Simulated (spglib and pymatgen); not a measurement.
# Cr$_{2}$WO$_{6}$: one structure

```
Cr2WO6
1.0
    4.59244     0.00000     0.00000
    0.00000     4.59244     0.00000
    0.00000     0.00000     8.85813
Cr W O
4 2 12
Direct
  0.50000   0.50000   0.33511
  0.00000   0.00000   0.16489
  0.00000   0.00000   0.83511
  0.50000   0.50000   0.66489
  0.00000   0.00000   0.50000
  0.50000   0.50000   0.00000
  0.29982   0.29982   0.50000
  0.79982   0.20018   0.00000
  0.70018   0.70018   0.50000
  0.20018   0.79982   0.00000
  0.30353   0.30353   0.83916
  0.80353   0.19647   0.66084
  0.69647   0.69647   0.83916
  0.19647   0.80353   0.66084
  0.19647   0.80353   0.33916
  0.30353   0.30353   0.16084
  0.80353   0.19647   0.33916
  0.69647   0.69647   0.16084
```

**Question.** Compute the reciprocal basis b1, b2, b3 (a_i·b_j = 2π δ_ij).

**Answer.** rows in 1/Å:
```
1.3682  0.0000  0.0000
0.0000  1.3682  0.0000
0.0000  0.0000  0.7093
```

Zone volume 1.328 Å⁻³.

**Question.** Reduce the Γ-centred 8×8×4 Monkhorst–Pack mesh by symmetry and time reversal: how many points are left?

**Answer.** 45 of 256.

Structure: Materials Project mp-19894, relaxed with DFT. By spglib and pymatgen, symprec 0.01 Å.
